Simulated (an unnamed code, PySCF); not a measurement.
Molecule: C₂H₂, net charge 0, singlet state. SMILES: [C]=C
Geometry: optimised at B3LYP-D3(BJ)/def2-TZVP (unnamed code).
Unstable Hartree-Fock reference: [C]=C.

Quantity: enthalpy of formation at 298 K (from the atomisation energy, B3LYP-D3(BJ)/def2-TZVP harmonic zero-point and thermal terms from PySCF, and the atoms' enthalpies of formation in the G2/97 table; no spin-orbit terms, and no core term in the frozen-core levels), in kcal/mol. Cores are frozen in the correlated levels unless marked. UHF or UKS for open shells. Spin-orbit coupling is left out. Non-relativistic. FCI takes restricted orbitals. The coupled-cluster limit lacks core correlation, which all-electron functionals hold. CBS(X,Y): correlation extrapolated as X^-3; Hartree-Fock from the larger set. The bracket is a focal-point correction in the basis named.

```
level                                                     program  enthalpy of formation at 298 K (kcal/mol)  minus last row
-------------------------------------------------  --------------  -----------------------------------------  --------------
HF/STO-3G                                                 unnamed                                      170.7            70.6
PBE/def2-TZVPD                                            unnamed                                       88.9           -11.2
revPBE-D3(BJ)/def2-TZVPD                          unnamed + dftd3                                       97.9            -2.2
TPSS/def2-TZVPD                                             PySCF                                       97.4            -2.7
r2SCAN-D4/def2-TZVPD                              unnamed + dftd4                                      100.7             0.6
r2SCANh/def2-TZVPD                                        unnamed                                      103.9             3.8
LC-wPBE-D3(BJ)/def2-TZVPD                         unnamed + dftd3                                      102.1             2.0
wB97X-V/def2-TZVPD                                        unnamed                                      100.0            -0.1
MP2/def2-SVP                                              unnamed                                      115.8            15.7
RI-MP2/cc-pVTZ                                            unnamed                                      107.2             7.1
RI-MP2/def2-TZVPPD                                        unnamed                                      106.0             5.9
SCS-MP2/aug-cc-pVDZ                                       unnamed                                      124.8            24.7
SCS-MP2/cc-pVDZ                                           unnamed                                      128.7            28.6
SCS-MP2/aug-cc-pVTZ                                       unnamed                                      105.2             5.1
SCS-MP2/cc-pVTZ                                           unnamed                                      107.2             7.1
CCSD/def2-QZVPPD                                          unnamed                                      110.3            10.2
CCSD/CBS(aug-cc-pVTZ,aug-cc-pVQZ)                         unnamed                                      107.1             7.0
FCI/STO-3G                                                unnamed                                      109.7             9.6
RI-MP2/CBS(cc-pVTZ,cc-pVQZ)+[CCSD(T)-MP2]/cc-pVQZ         unnamed                                      100.1             0.0
CCSD(T)/CBS(def2-TZVPPD,def2-QZVPPD)                      unnamed                                      100.3             0.2
CCSD(T)/CBS(aug-cc-pVTZ,aug-cc-pVQZ)                      unnamed                                      100.1             0.0
```
